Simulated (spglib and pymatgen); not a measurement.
The cell below is in an arbitrary setting: basis, origin, orientation and order of atoms are not standard.

```
CELL_PARAMETERS angstrom
      8.45426    -2.62440     4.42565
      0.00000    -2.62440    -4.42565
      0.00000     2.62440    -4.42565
ATOMIC_POSITIONS crystal
  Al 0.32889 0.06763 0.70971
  Al 0.32889 0.57963 0.19771
  Al 0.06998 0.23280 0.10397
  Al 0.58780 0.23280 0.62179
  Mn 0.82889 0.88720 0.03914
  Mn 0.82889 0.41052 0.04060
  Mn 0.82889 0.40906 0.51728
  Mn 0.32889 0.06886 0.19894
  Zr 0.52205 0.57064 0.89388
  Zr 0.00779 0.90494 0.71392
  Zr 0.64999 0.90494 0.35612
  Zr 0.13573 0.57064 0.50756
```

Question: Determine the space group and list the independent atoms.

Answer: Orthorhombic, point group mm2, Pearson symbol oS24; the primitive cell holds 12 atoms. Sites, in one of the equivalent choices of origin:

Space group Amm2 (No. 38); a = 8.4543 Å, b = 5.2488 Å, c = 8.8513 Å, α = 90.00°, β = 90.00°, γ = 90.00°

```csv
atom,site,symmetry,x,y,z
Zr,4c,.m.,0.1932,0.0000,0.6660
Zr,4c,.m.,0.3211,0.0000,0.3317
Mn,2a,mm2,0.0000,0.0000,0.1678
Mn,4e,m..,0.5000,0.2609,0.0885
Mn,2b,mm2,0.5000,0.5000,0.3261
Al,4c,.m.,0.2589,0.0000,0.0039
Al,4d,m..,0.0000,0.2440,0.4130
```

Structure: Materials Project mp-1215277, relaxed with DFT. Worked out with spglib and pymatgen to 0.01 Å.
